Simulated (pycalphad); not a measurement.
Source of the numbers: pycalphad with the COST 507 light-alloy database (1999); pressure 1 atm. The data set is of 1999 and partly superseded. Phase fractions are per mole of atoms.

**Question.** Give the equilibrium state of Cu-42.99Al (wt.%) at 577 °C.

**Answer.** 
```
T = 850.00 K, P = 101325 Pa, N = 1 mol of atoms
G = -49114 J/mol, H = -1204 J/mol, S = 56.36 J/(mol K)  (SER reference)
chemical potentials (J/mol): Cu -71069, Al -36753
phase             fraction      x(Cu)      x(Al)
ALCU_THETA          0.8250     0.3295     0.6705
ALCU_ETA            0.1750     0.5051     0.4949
```

Database names, with the compositions (at.%) that they take in these runs: ALCU_THETA: Al 67 Cu 33; ALCU_ETA: Cu 50 Al 49.
